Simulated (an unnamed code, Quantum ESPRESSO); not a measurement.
# BaCa (Pm-3m): from the cell to the phonon bands, part 2 of 4

Aim: the phonon dispersion of BaCa (Pm-3m), checked by a second program.

Quantum ESPRESSO 7.5; DFT PBE, scalar-relativistic, plane waves, SG15 norm-conserving pseudopotentials.

So far. Step 2 (A first look): No gap opens on this mesh, so smearing is kept; the start stands at 0.57 GPa. Step 4 (Self-consistent run for the response): The cell stands at 0 GPa, close enough for phonons. The relaxed cell has a = 4.726 Å (conventional setting).

The structure was built from a prototype and need not be the compound's stable phase.

### 5. Phonons on a q mesh

Linear response treats each wavevector in the unit cell, with no supercell; the 2×2×2 mesh fixes the range of the force constants to be had.

Input file ph.in:

```
phonons
&INPUTPH
  prefix       = 'x'
  outdir       = './tmp'
  fildyn       = 'x.dyn'
  tr2_ph       = 1.0d-18
  alpha_mix(1) = 0.4
  nmix_ph      = 8
  ldisp        = .true.
  nq1          = 2
  nq2          = 2
  nq3          = 2
/
```

On the command line:

```sh
$ OMP_NUM_THREADS=1 mpirun -n 4 ph.x -nk 4 -in ph.in > ph.out
```

Log:

```text
[banners, grids, parts of the stress and lines that vanish by symmetry left out]
[banner, memory and clock lines left out]
Program PHONON v.7.5

     ./tmp/x.save/

     IMPORTANT: XC functional enforced from input :
     Exchange-correlation= PBE
                           (   1   4   3   4   0   0   0)
     Any further DFT definition will be discarded
     Please, verify this is what you really want

     G-vector sticks info

     Reading collected, re-writing distributed wavefunctions in ./tmp/

     Dynamical matrices for ( 2, 2, 2)  uniform grid of q-points
     (   4 q-points):
       N         xq(1)         xq(2)         xq(3)
       1   0.000000000   0.000000000   0.000000000
       2   0.000000000   0.000000000  -0.500000000
       3   0.000000000  -0.500000000  -0.500000000
       4  -0.500000000  -0.500000000  -0.500000000

     Number and degeneracy of irreps per q-point
       N         xq(1)         xq(2)         xq(3)   N irreps
       1   0.000000000   0.000000000   0.000000000       2
        3   3
       2   0.000000000   0.000000000  -0.500000000       4
        1   2   1   2
       3   0.000000000  -0.500000000  -0.500000000       4
        1   1   2   2
       4  -0.500000000  -0.500000000  -0.500000000       2
        3   3

     Calculation of q =    0.0000000   0.0000000   0.0000000

     phonons

     bravais-lattice index     =            0
     lattice parameter (alat)  =       8.9314  a.u.
     unit-cell volume          =     712.4465 (a.u.)^3
     number of atoms/cell      =            2
     number of atomic types    =            2
     kinetic-energy cut-off    =      60.0000  Ry
     charge density cut-off    =     240.0000  Ry
     convergence threshold     =      1.0E-18
     beta                      =       0.4000
     number of iterations used =            8
     Exchange-correlation= PBE
                           (   1   4   3   4   0   0   0)

     celldm(1)=    8.93136  celldm(2)=    0.00000  celldm(3)=    0.00000
     celldm(4)=    0.00000  celldm(5)=    0.00000  celldm(6)=    0.00000

     crystal axes: (cart. coord. in units of alat)
               a(1) = (  1.0000  0.0000  0.0000 )
               a(2) = (  0.0000  1.0000  0.0000 )
               a(3) = (  0.0000  0.0000  1.0000 )

     reciprocal axes: (cart. coord. in units 2 pi/alat)
               b(1) = (  1.0000  0.0000  0.0000 )
               b(2) = (  0.0000  1.0000  0.0000 )
               b(3) = (  0.0000  0.0000  1.0000 )

     Atoms inside the unit cell:

     Cartesian axes

     site n.  atom      mass           positions (alat units)
        1  Ba    137.3270   tau(    1) = (    0.00000    0.00000    0.00000  )
        2  Ca     40.0780   tau(    2) = (    0.50000    0.50000    0.50000  )

     Computing dynamical matrix for
                    q = (   0.0000000   0.0000000   0.0000000 )

     49 Sym.Ops. (with q -> -q+G )

     G cutoff =  484.9381  (  44473 G-vectors)     FFT grid: ( 45, 45, 45)

     number of k points=    35  Marzari-Vanderbilt smearing, width (Ry)=  0.0200

     PseudoPot. # 1 for Ba read from file:
     ./pseudo/Ba.upf
     Pseudo is Norm-conserving, Zval = 10.0
     Using radial grid of  602 points,  8 beta functions with:
                l(1) =   0
                l(2) =   0
                l(3) =   1
                l(4) =   1
                l(5) =   2
                l(6) =   2
                l(7) =   3
                l(8) =   3

     PseudoPot. # 2 for Ca read from file:
     ./pseudo/Ca.upf
     Pseudo is Norm-conserving, Zval = 10.0
     Using radial grid of  602 points,  6 beta functions with:
                l(1) =   0
                l(2) =   0
                l(3) =   1
                l(4) =   1
                l(5) =   2
                l(6) =   2

     Mode symmetry, O_h (m-3m)  point group:

     Atomic displacements:
     There are    2 irreducible representations

     Representation     1      3 modes -  To be done

     Representation     2      3 modes -  To be done

     Alpha used in Ewald sum =   2.3000

     Representation #   1 modes #   1   2   3

     Self-consistent Calculation
      iter #   1   av.it.:   5.9
      thresh= 1.000E-02 alpha_mix =  0.400 |ddv_scf|^2 =  8.053E-07
      iter #   2   av.it.:  12.1
      thresh= 8.974E-05 alpha_mix =  0.400 |ddv_scf|^2 =  1.033E-08
      iter #   3   av.it.:  13.1
      thresh= 1.016E-05 alpha_mix =  0.400 |ddv_scf|^2 =  8.258E-10
      iter #   4   av.it.:  13.0
      thresh= 2.874E-06 alpha_mix =  0.400 |ddv_scf|^2 =  9.319E-11
      iter #   5   av.it.:  13.1
      thresh= 9.654E-07 alpha_mix =  0.400 |ddv_scf|^2 =  1.307E-12
      iter #   6   av.it.:  13.6
      thresh= 1.143E-07 alpha_mix =  0.400 |ddv_scf|^2 =  4.136E-14
      iter #   7   av.it.:  13.2
      thresh= 2.034E-08 alpha_mix =  0.400 |ddv_scf|^2 =  7.199E-15
      iter #   8   av.it.:  13.7
      thresh= 8.485E-09 alpha_mix =  0.400 |ddv_scf|^2 =  5.396E-17
      iter #   9   av.it.:  13.5
      thresh= 7.346E-10 alpha_mix =  0.400 |ddv_scf|^2 =  3.978E-19

     End of self-consistent calculation

     Convergence has been achieved

     Representation #   2 modes #   4   5   6

     Self-consistent Calculation
      iter #   1   av.it.:   5.5
      thresh= 1.000E-02 alpha_mix =  0.400 |ddv_scf|^2 =  3.272E-07
      iter #   2   av.it.:  12.2
      thresh= 5.720E-05 alpha_mix =  0.400 |ddv_scf|^2 =  3.855E-09
      iter #   3   av.it.:  12.9
      thresh= 6.209E-06 alpha_mix =  0.400 |ddv_scf|^2 =  2.849E-10
      iter #   4   av.it.:  13.2
      thresh= 1.688E-06 alpha_mix =  0.400 |ddv_scf|^2 =  2.951E-11
      iter #   5   av.it.:  13.2
      thresh= 5.432E-07 alpha_mix =  0.400 |ddv_scf|^2 =  8.192E-13
[...]
End of self-consistent calculation

     Convergence has been achieved

     Number of q in the star =    1
     List of q in the star:
          1   0.000000000   0.000000000   0.000000000

     Diagonalizing the dynamical matrix

     q = (    0.000000000   0.000000000   0.000000000 )

 **************************************************************************
     freq (    1) =      -0.228461 [THz] =      -7.620646 [cm-1]
     freq (    2) =      -0.228461 [THz] =      -7.620646 [cm-1]
     freq (    3) =      -0.228461 [THz] =      -7.620646 [cm-1]
     freq (    4) =       3.658811 [THz] =     122.044812 [cm-1]
     freq (    5) =       3.658811 [THz] =     122.044812 [cm-1]
     freq (    6) =       3.658811 [THz] =     122.044812 [cm-1]
 **************************************************************************

     Mode symmetry, O_h (m-3m)  point group:

     freq (   1-   3) =         -7.6  [cm-1]   --> T_1u G_15  G_4- I
     freq (   4-   6) =        122.0  [cm-1]   --> T_1u G_15  G_4- I

     Calculation of q =    0.0000000   0.0000000  -0.5000000
     [... set-up and bands at k+q left out ...]

     Mode symmetry, D_4h(4/mmm) point group:

     Atomic displacements:
     There are    4 irreducible representations

     Representation     1      1 modes -  To be done

     Representation     2      2 modes -  To be done

     Representation     3      1 modes -  To be done

     Representation     4      2 modes -  To be done

     Message from routine init_vloc:
     Interpolation table for Vloc re-allocated

     Alpha used in Ewald sum =   2.3000

     Representation #   1 mode #   1

     Self-consistent Calculation

[...]
End of self-consistent calculation

     Convergence has been achieved

     Representation #   2 modes #   2   3

     Self-consistent Calculation

[...]
End of self-consistent calculation

     Convergence has been achieved

     Representation #   3 mode #   4

     Self-consistent Calculation

[...]
End of self-consistent calculation

     Convergence has been achieved

     Representation #   4 modes #   5   6

     Self-consistent Calculation

[...]
End of self-consistent calculation

     Convergence has been achieved

     Number of q in the star =    3
     List of q in the star:
          1   0.000000000   0.000000000  -0.500000000
          2   0.000000000  -0.500000000   0.000000000
          3  -0.500000000   0.000000000   0.000000000

     Diagonalizing the dynamical matrix

     q = (    0.000000000   0.000000000  -0.500000000 )

 **************************************************************************
     freq (    1) =       1.649779 [THz] =      55.030703 [cm-1]
     freq (    2) =       1.649779 [THz] =      55.030703 [cm-1]
     freq (    3) =       1.737279 [THz] =      57.949390 [cm-1]
     freq (    4) =       2.224464 [THz] =      74.200117 [cm-1]
     freq (    5) =       3.158044 [THz] =     105.341023 [cm-1]
     freq (    6) =       3.158044 [THz] =     105.341023 [cm-1]
 **************************************************************************

     Mode symmetry, D_4h(4/mmm) point group:

     freq (   1-   2) =         55.0  [cm-1]   --> E_u  X_5' M_5'
     freq (   3-   3) =         57.9  [cm-1]   --> A_2u X_4' M_4'
     freq (   4-   4) =         74.2  [cm-1]   --> A_1g X_1  M_1
     freq (   5-   6) =        105.3  [cm-1]   --> E_g  X_5  M_5

     Calculation of q =    0.0000000  -0.5000000  -0.5000000
     [... set-up and bands at k+q left out ...]

     Mode symmetry, D_4h(4/mmm) point group:

     Atomic displacements:
     There are    4 irreducible representations

     Representation     1      1 modes -  To be done

     Representation     2      1 modes -  To be done

     Representation     3      2 modes -  To be done

     Representation     4      2 modes -  To be done

     Alpha used in Ewald sum =   2.3000

     Representation #   1 mode #   1

     Self-consistent Calculation

[...]
End of self-consistent calculation

     Convergence has been achieved

     Representation #   2 mode #   2

     Self-consistent Calculation

[...]
End of self-consistent calculation

     Convergence has been achieved

     Representation #   3 modes #   3   4

     Self-consistent Calculation

[...]
End of self-consistent calculation

     Convergence has been achieved

     Representation #   4 modes #   5   6

     Self-consistent Calculation

[...]
End of self-consistent calculation

     Convergence has been achieved

     Number of q in the star =    3
     List of q in the star:
          1   0.000000000  -0.500000000  -0.500000000
          2  -0.500000000  -0.500000000   0.000000000
          3  -0.500000000   0.000000000  -0.500000000

     Diagonalizing the dynamical matrix

     q = (    0.000000000  -0.500000000  -0.500000000 )

 **************************************************************************
     freq (    1) =       0.565380 [THz] =      18.859044 [cm-1]
     freq (    2) =       0.565380 [THz] =      18.859044 [cm-1]
     freq (    3) =       1.709118 [THz] =      57.010052 [cm-1]
     freq (    4) =       3.064823 [THz] =     102.231480 [cm-1]
     freq (    5) =       3.064823 [THz] =     102.231480 [cm-1]
     freq (    6) =       3.376489 [THz] =     112.627564 [cm-1]
 **************************************************************************

     Mode symmetry, D_4h(4/mmm) point group:

     freq (   1-   2) =         18.9  [cm-1]   --> E_u  X_5' M_5'
     freq (   3-   3) =         57.0  [cm-1]   --> A_2u X_4' M_4'
     freq (   4-   5) =        102.2  [cm-1]   --> E_u  X_5' M_5'
     freq (   6-   6) =        112.6  [cm-1]   --> B_1u X_2' M_2'

     Calculation of q =   -0.5000000  -0.5000000  -0.5000000
     [... set-up and bands at k+q left out ...]

     Mode symmetry, O_h (m-3m)  point group:

     Atomic displacements:
     There are    2 irreducible representations

     Representation     1      3 modes -  To be done

     Representation     2      3 modes -  To be done

     Alpha used in Ewald sum =   2.3000

     Representation #   1 modes #   1   2   3

     Self-consistent Calculation

[...]
End of self-consistent calculation

     Convergence has been achieved

     Representation #   2 modes #   4   5   6

     Self-consistent Calculation

[...]
iter #   3   av.it.:  11.9
      thresh= 2.285E-05 alpha_mix =  0.400 |ddv_scf|^2 =  5.730E-10

      iter #   4   av.it.:  13.3
      thresh= 2.394E-06 alpha_mix =  0.400 |ddv_scf|^2 =  1.840E-11

      iter #   5   av.it.:  12.1
      thresh= 4.289E-07 alpha_mix =  0.400 |ddv_scf|^2 =  1.003E-12

      iter #   6   av.it.:  12.6
      thresh= 1.001E-07 alpha_mix =  0.400 |ddv_scf|^2 =  2.233E-14

      iter #   7   av.it.:  13.1
      thresh= 1.494E-08 alpha_mix =  0.400 |ddv_scf|^2 =  9.120E-17

      iter #   8   av.it.:  12.4
      thresh= 9.550E-10 alpha_mix =  0.400 |ddv_scf|^2 =  2.315E-17

      iter #   9   av.it.:  13.3
      thresh= 4.812E-10 alpha_mix =  0.400 |ddv_scf|^2 =  2.571E-19

     End of self-consistent calculation

     Convergence has been achieved

     Number of q in the star =    1
     List of q in the star:
          1  -0.500000000  -0.500000000  -0.500000000

     Diagonalizing the dynamical matrix

     q = (   -0.500000000  -0.500000000  -0.500000000 )

 **************************************************************************
     freq (    1) =       2.053347 [THz] =      68.492291 [cm-1]
     freq (    2) =       2.053347 [THz] =      68.492291 [cm-1]
     freq (    3) =       2.053347 [THz] =      68.492291 [cm-1]
     freq (    4) =       2.588608 [THz] =      86.346673 [cm-1]
     freq (    5) =       2.588608 [THz] =      86.346673 [cm-1]
     freq (    6) =       2.588608 [THz] =      86.346673 [cm-1]
 **************************************************************************

     Mode symmetry, O_h (m-3m)  point group:

     freq (   1-   3) =         68.5  [cm-1]   --> T_1u G_15  G_4-
     freq (   4-   6) =         86.3  [cm-1]   --> T_2g G_25' G_5+


[key lines of the parts left out:]
the Fermi energy is     5.4313 ev
```

This step gave:

```
largest acoustic frequency at the zone centre before the sum rule  : -7.62 cm⁻¹
highest optical zone-centre mode (no LO-TO term)                   : 122.0 cm⁻¹
lowest optical zone-centre mode                                    : 122.0 cm⁻¹
lowest mode on the q mesh (acoustic ones at the zone centre apart) : 18.86 cm⁻¹
```

Frequencies (cm⁻¹) at each irreducible wavevector; negative means imaginary. Frequencies by wavevector:

```tsv
q (fractions)	star	mode 1	mode 2	mode 3	mode 4	mode 5	mode 6
0 0 0	1	-7.62	-7.62	-7.62	122	122	122
0 0 -0.5	3	55.03	55.03	57.95	74.2	105.3	105.3
0 -0.5 -0.5	3	18.86	18.86	57.01	102.2	102.2	112.6
-0.5 -0.5 -0.5	1	68.49	68.49	68.49	86.35	86.35	86.35
```

The acoustic modes at Γ come out as far as 7.6 cm⁻¹ from zero, where they should vanish, a small numerical error.

### 6. Fourier transform to real space

The dynamical matrices of the mesh are Fourier-transformed to force constants in real space.

Input file q2r.in:

```
&INPUT
  fildyn = 'x.dyn'
  zasr   = 'simple'
  flfrc  = 'x.fc'
/
```

On the command line:

```sh
$ q2r.x < q2r.in > q2r.out
```

Log:

```text
[banners, grids, parts of the stress and lines that vanish by symmetry left out]
[banner, memory and clock lines left out]
Program Q2R v.7.5

  reading grid info from file x.dyn0

  reading force constants from file x.dyn1
  Dielectric Tensor not found
  nqs=            1
 q=   0.00000000  0.00000000  0.00000000
  reading force constants from file x.dyn2
  nqs=            3
 q=   0.00000000  0.00000000 -0.50000000
[...]
reading force constants from file x.dyn3
  nqs=            3
[...]
q=  -0.50000000  0.00000000 -0.50000000
  reading force constants from file x.dyn4
  nqs=            1
 q=  -0.50000000 -0.50000000 -0.50000000

      q-space grid ok, #points =    8

      fft-check success (sum of imaginary terms < 10^-12)
```

### 7. Dispersion

From the force constants any wavevector is cheap; points of the mesh come back as solved, but for the sum rule and, in polar crystals, the LO-TO term at Γ; the rest is interpolation.

Input file matdyn.in:

```
&INPUT
  asr              = 'simple'
  flfrc            = 'x.fc'
  flfrq            = 'x.freq'
  flvec            = 'x.modes'
  q_in_band_form   = .true.
  q_in_cryst_coord = .true.
/
8
  0.0000000   0.0000000   0.0000000  12  ! GAMMA
  0.0000000   0.5000000   0.0000000  12  ! X
  0.5000000   0.5000000   0.0000000  12  ! M
  0.0000000   0.0000000   0.0000000  12  ! GAMMA
  0.5000000   0.5000000   0.5000000  12  ! R
  0.0000000   0.5000000   0.0000000   1  ! X
  0.5000000   0.5000000   0.5000000  12  ! R
  0.5000000   0.5000000   0.0000000   1  ! M
```

On the command line:

```sh
$ matdyn.x -in matdyn.in > matdyn.out
```

Log:

```text
[banner, memory and clock lines left out]
Program MATDYN v.7.5

 mass for atomic type   1 not given; uses mass from file x.fc
 mass for atomic type   2 not given; uses mass from file x.fc
     Message from routine matdyn:
     Z* not found in file x.fc, TO-LO splitting at q=0 will be absent!
     Message from routine matdyn:
     Z* not found in file x.fc, TO-LO splitting at q=0 will be absent!

Note: The following floating-point exceptions are signalling: IEEE_UNDERFLOW_FLAG
```

This step gave:

- lowest frequency on the path: -7.322 cm⁻¹

Matdyn.x, sum rule simple. The phonon branches at the labelled points (cm⁻¹):

```tsv
point	branch 1	branch 2	branch 3	branch 4	branch 5	branch 6
Γ	0	0	0	123	123	123
halfway	29	36	36	106	116	116
X	55	55	58	77	107	107
halfway	35	44	56	94	105	111
M	21	21	57	103	103	114
halfway	-2	46	56	96	112	114
Γ	0	0	0	123	123	123
halfway	40	40	57	99	107	107
R	68	68	68	88	88	88
halfway	40	48	60	96	100	107
X	55	55	58	77	107	107
jump to R	68	68	68	88	88	88
halfway	46	46	63	98	98	102
M	21	21	57	103	103	114
```

The phonon branches as a text plot (rows in cm⁻¹):

```
    120 |***                  ********
    115 |  ***       ***********    * *                        **
    110 |     *******      ** *      * **           ******    *
    104 |   *    **********  *        *  *        ** ***     * **
     99 |    *      **   **            *****     ****       ***
     93 |                  **              **** *** ***    *
     88 |     *    *                          ***         *
     82 |        **                                    *
     77 |      **                                       **
     71 |
     66 |                                   *******       ***
     61 |                                  ***  *  ***     * **
     55 |      **************          *****     **   ****     **
     50 |     *  ***       ***        *   *       ******    *
     44 |     *           *   *      *   *         *         *
     39 |    *     **        *          *           ***
     33 |   **      **   *    **       *                      *
     28 |   *        **        *    *                          *
     23 |  *          ***       *     *                         *
     17 |  *             **     *  * *
     12 | *                *     *  *
      6 |*                  *    * *
      1 |                         *
     -5 |                    *****
         Γ      X      M          Γ            R        X|R     M
```

Lowest modes at the softest wavevector of the mesh; phase exp(i q.(R + tau)). Modes at q = (0.000, 0.500, 0.500), with each element's share of the kinetic energy:

```tsv
mode	frequency (cm⁻¹)	Ba %	Ca %
1	18.9	69	31
2	18.9	69	31
3	57.0	100	0
4	102.2	31	69
5	102.2	31	69
6	112.6	0	100
```

Displacements in mode 2 (18.9 cm⁻¹), the largest set to 1, in the home cell:
```
Ba1 0.00 0.80 0.00
Ca2 0.00 0.00 1.00
```

Displacements in mode 5 (102.2 cm⁻¹), the largest set to 1, in the home cell:
```
Ba1  0.00  0.37  0.00
Ca2  0.00  0.00 -1.00
```

Force constants by pair (phonopy on the run's constants); pairs near half the supercell's span include their periodic images. Pair force constants, by row:

```tsv
atom	neighbour	distance (Å)	third of the trace (eV/Å²)	along the pair's line (eV/Å²)
Ba1	itself	0	1.756	–
Ba1	Ca	4.093	-0.2151	-0.5347
Ba1	Ba	4.726	-0.0996	-0.1506
Ba1	Ba	6.684	0.0964	0.0941
Ca2	itself	0	1.365	–
Ca2	Ba	4.093	-0.2151	-0.5347
Ca2	Ca	4.726	0.0805	0.3506
Ca2	Ca	6.684	0.0151	0.0174
```

Mode patterns, pair constants, displacements and means over the zone were worked out by phonopy from the force constants of q2r.x.

The path dips to 7i cm⁻¹ between the solved wavevectors, whose modes are all real, so the dip may come from the interpolation.

(Part 2 of 4 ends here.)

[Host names and launcher messages were left out of these logs when they were recorded.]

[Logs are printed without paths, hosts, clocks, repeated set-up lines and the standing remarks that a program may print on its own settings, such as how far it seeks lower states.]

[Hosts, paths, dates, database ids (printed as entryN), source tags and the programs' standing remarks are cut or masked in the printed files.]
